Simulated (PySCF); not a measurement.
Gas-phase reaction: GeH₃ + F = GeH₃F

Computed with PySCF and rigid-rotor harmonic-oscillator thermochemistry at 1 bar. † marks an energy on the PBE0/def2-TZVP geometry and frequencies; other levels use their own. MP2 freezes the core. 6-31G* has spherical d functions here. Open shells (unrestricted): GeH₃ (multiplicity 2), F (multiplicity 2); the rest are closed-shell singlets. Spin-orbit splitting is ignored; it lowers the true energy and changes the entropy of F. Ge: all electrons, no relativistic terms. GeH₃: computed as isolated molecules; such fragments, hydroxides, amides, oligomers or adducts are transient or little studied in the gas. MP2 isn't extrapolated to the basis-set limit.

HF/6-31G* gives ΔH°(298 K) = -354 kJ.

Q: What do PBE0/def2-QZVP†, r2SCAN/def2-TZVP†, MP2/def2-TZVPP† give?

A: PBE0/def2-QZVP†: -513 kJ; r2SCAN/def2-TZVP†: -519 kJ; MP2/def2-TZVPP†: -551 kJ. For scale, ΔH°(298 K) is -354 kJ at this level, -526 kJ at ωB97M-V/def2-TZVP†, and runs from -615 to -354 kJ over the 20 levels computed († marks an energy on the PBE0/def2-TZVP geometry).
